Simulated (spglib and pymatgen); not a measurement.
# HfPd$_{3}$: one structure

A powder of HfPd₃ is hexagonal.

Simulated powder pattern, Cu Kα, λ = 1.54184 Å (kinematic, ideal powder, no thermal factors, no anomalous dispersion; the 18 strongest lines at most, above 1 %, up to 2θ = 90°):

```
2θ (°)  I/Imax (%)
------  ----------
20.64          3.0
26.65          6.3
31.85          3.4
36.94          8.0
38.26           43
39.11           36
42.00          100
47.69           23
54.89          5.0
63.32          9.5
66.57           22
72.84           19
79.46          4.9
80.00           26
81.90           14
83.52          4.4
84.05          3.9
85.94          4.1
```

### Question
Assign Miller indices and find the cell.

### Answer
Centring P, a = b = 5.6191 Å, c = 9.2123 Å, α = β = 90.00°, γ = 120.00°. Lines: 20.64° (1 0 -1 1), 26.65° (1 0 -1 2), 31.85° (1 1 -2 0), 36.94° (2 0 -2 0), 38.26° (2 0 -2 1), 39.11° (0004), 42.00° (2 0 -2 2), 47.69° (2 0 -2 3), 54.89° (2 0 -2 4), 63.32° (2 0 -2 5), 66.57° (2 2 -4 0), 72.84° (2 0 -2 6), 79.46° (4 0 -4 1), 80.00° (2 2 -4 4), 81.90° (4 0 -4 2), 83.52° (2 0 -2 7), 84.05° (0008), 85.94° (4 0 -4 3). The structure behind the pattern has space group P6₃/mmc (No. 194); the lines alone need not fix it.

Coordinates from mp-11453 of the Materials Project (computed, not measured). Analysis: spglib and pymatgen, 0.01 Å.
